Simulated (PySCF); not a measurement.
Gas-phase reaction: BF₂ + 5 Cl ⇌ BCl₃ + 2 ClF

Computed with PySCF and rigid-rotor harmonic-oscillator thermochemistry at 1 bar. Table values come from the NASA 1993 polynomials. After a fit of one offset per element over all species, the range-separated, M06-2X, PBE0/def2-QZVP and CCSD(T)/def2-TZVPP enthalpies, where run, lie to one side of the table for BF₂ (+92 kJ/mol): a fault of the table's entry, another state or a shared error of the levels is possible; this was not checked at source. † marks an energy on the PBE0/def2-TZVP geometry and frequencies; other levels use their own. MP2 and CCSD(T) freeze the core. 6-31G* has spherical d functions here. Open shells (unrestricted): BF₂ (multiplicity 2), Cl (multiplicity 2, electronic degeneracy 6); the rest are closed-shell singlets. Spin-orbit splitting is ignored; it lowers the true energy and changes the entropy of Cl. B3LYP is the form with VWN-RPA correlation. For this reaction the table lies outside the span of B3LYP, CCSD(T), M06-2X, MP2, PBE0, r2SCAN, ωB97M-V, ωB97X-V in their largest bases here; which side is off was not settled. MP2 isn't extrapolated to the basis-set limit; its ΔH°(298 K) is -515.1 kJ in def2-SVP and -629.7 kJ in def2-TZVPP. CCSD(T) isn't extrapolated to the basis-set limit; its ΔH°(298 K) is -490.7 kJ in def2-SVP and -577.6 kJ in def2-TZVPP. The harmonic model lacks anharmonicity and excited electronic states, which grow with temperature; levels with a mode under 35 cm⁻¹ are left out. The table's entry may be an old estimate for BF₂, ClF (not checked at source).

```json
[
 {"level": "table", "ΔH°(298 K), kJ": "-520.1", "minus table": "-", "ΔG°(800 K), kJ": "-236.6"},
 {"level": "B3LYP/6-31G*", "ΔH°(298 K), kJ": "-540.2", "minus table": "-20.1", "ΔG°(800 K), kJ": "-247.6"},
 {"level": "CCSD(T)/def2-TZVPP†", "ΔH°(298 K), kJ": "-577.6", "minus table": "-57.5", "ΔG°(800 K), kJ": "-284.0"},
 {"level": "HF/6-31G*", "ΔH°(298 K), kJ": "-97.5", "minus table": "422.6", "ΔG°(800 K), kJ": "198.2"},
 {"level": "M06-2X/def2-TZVP†", "ΔH°(298 K), kJ": "-619.1", "minus table": "-99.0", "ΔG°(800 K), kJ": "-325.4"},
 {"level": "MP2/def2-TZVPP†", "ΔH°(298 K), kJ": "-629.7", "minus table": "-109.6", "ΔG°(800 K), kJ": "-336.0"},
 {"level": "PBE/def2-SVP", "ΔH°(298 K), kJ": "-680.0", "minus table": "-159.9", "ΔG°(800 K), kJ": "-388.5"},
 {"level": "PBE/def2-TZVP†", "ΔH°(298 K), kJ": "-705.8", "minus table": "-185.7", "ΔG°(800 K), kJ": "-412.1"},
 {"level": "PBE0/def2-TZVP", "ΔH°(298 K), kJ": "-635.6", "minus table": "-115.5", "ΔG°(800 K), kJ": "-342.0"},
 {"level": "r2SCAN/def2-TZVP†", "ΔH°(298 K), kJ": "-633.7", "minus table": "-113.6", "ΔG°(800 K), kJ": "-340.0"},
 {"level": "LDA/def2-TZVP†", "ΔH°(298 K), kJ": "-912.6", "minus table": "-392.5", "ΔG°(800 K), kJ": "-619.0"}
]
```
